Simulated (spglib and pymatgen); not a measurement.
Total pair distribution g(r) of the ideal crystal, all pairs weighted alike, broadened by a Gaussian of σ = 0.08 Å:

(r (Å), g(r)): (1.5, 0.00); (1.6, 0.17); (1.7, 1.39); (1.8, 2.52); (1.9, 1.11); (2.0, 1.18); (2.1, 2.49); (2.2, 1.19); (2.3, 0.12); (2.4, 0.03); (2.5, 0.57); (2.6, 2.59); (2.7, 2.66); (2.8, 0.79); (2.9, 0.24); (3.0, 1.11); (3.1, 2.75); (3.2, 2.24); (3.3, 0.82); (3.4, 0.15); (3.5, 0.45); (3.6, 1.36); (3.7, 1.75); (3.8, 1.16); (3.9, 0.49); (4.0, 0.78); (4.1, 1.35); (4.2, 0.88); (4.3, 0.88); (4.4, 0.48); (4.5, 0.07); (4.6, 0.13); (4.7, 0.69); (4.8, 1.24); (4.9, 1.32); (5.0, 1.20); (5.1, 1.76); (5.2, 1.53); (5.3, 1.29); (5.4, 1.41); (5.5, 0.52); (5.6, 0.29); (5.7, 0.36); (5.8, 0.24); (5.9, 0.27); (6.0, 0.63)

Q: Which structure gives this pair distribution?
A. Dy(CoSi)2, I4/mmm (No. 139), a = b = 3.8494 Å, c = 9.6929 Å, α = β = γ = 90.00°
B. DyCoC2, Amm2 (No. 38), a = 3.5589 Å, b = 4.4703 Å, c = 5.9650 Å, α = β = γ = 90.00°
C. DyBRh3, Pm-3m (No. 221), a = b = c = 4.1730 Å, α = β = γ = 90.00°
D. Dy5(CoB3)2, R-3m, hexagonal axes (No. 166), a = b = 5.3901 Å, c = 23.4003 Å, α = β = 90.00°, γ = 120.00°

A: D, Dy5(CoB3)2, R-3m, hexagonal axes (No. 166), a = b = 5.3901 Å, c = 23.4003 Å, α = β = 90.00°, γ = 120.00°

Other candidates: DyCoC2, DFT-relaxed, Materials Project mp-3847; Dy(CoSi)2, DFT-relaxed, Materials Project mp-5976; DyBRh3, DFT-relaxed, Materials Project mp-3183.

Structure: Materials Project mp-1105042, relaxed with DFT. Analysis: spglib and pymatgen, 0.01 Å.
